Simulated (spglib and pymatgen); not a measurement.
# La5CuBi3 structure problem

A powder of La5CuBi3 is hexagonal.

Simulated powder pattern, Fe Kα, λ = 1.93735 Å (kinematic, ideal powder, no thermal factors, no anomalous dispersion; the 18 strongest lines at most, above 1 %, up to 2θ = 90°):

```tsv
2θ (°)	I/Imax (%)
28.28	16
33.53	22
35.06	9.5
39.02	91
39.95	83
40.90	100
49.66	8.9
51.59	27
58.50	24
62.24	12
63.63	23
70.46	11
73.19	12
73.23	10
76.56	16
79.31	14
81.10	11
84.20	22
```

### Question
What lattice and cell parameters give these lines?

### Answer
Centring P, a = b = 9.8239 Å, c = 6.7167 Å, α = β = 90.00°, γ = 120.00°. Lines: 28.28° (1 1 -2 1), 33.53° (0002), 35.06° (2 1 -3 0), 39.02° (2 1 -3 1), 39.95° (3 0 -3 0), 40.90° (1 1 -2 2), 49.66° (2 2 -4 1), 51.59° (3 1 -4 1), 58.50° (2 2 -4 2), 62.24° (3 2 -5 1), 63.63° (2 1 -3 3), 70.46° (0004), 73.19° (4 1 -5 2), 73.23° (3 1 -4 3), 76.56° (4 2 -6 1), 79.31° (5 0 -5 2), 81.10° (5 1 -6 1), 84.20° (3 0 -3 4). The structure behind the pattern has space group P6₃/mcm (No. 193); the lines alone need not fix it.

The structure is the DFT-relaxed one (GGA, GGA+U or r2SCAN) of Materials Project entry mp-1189076. (spglib and pymatgen; tolerance 0.01 Å.)
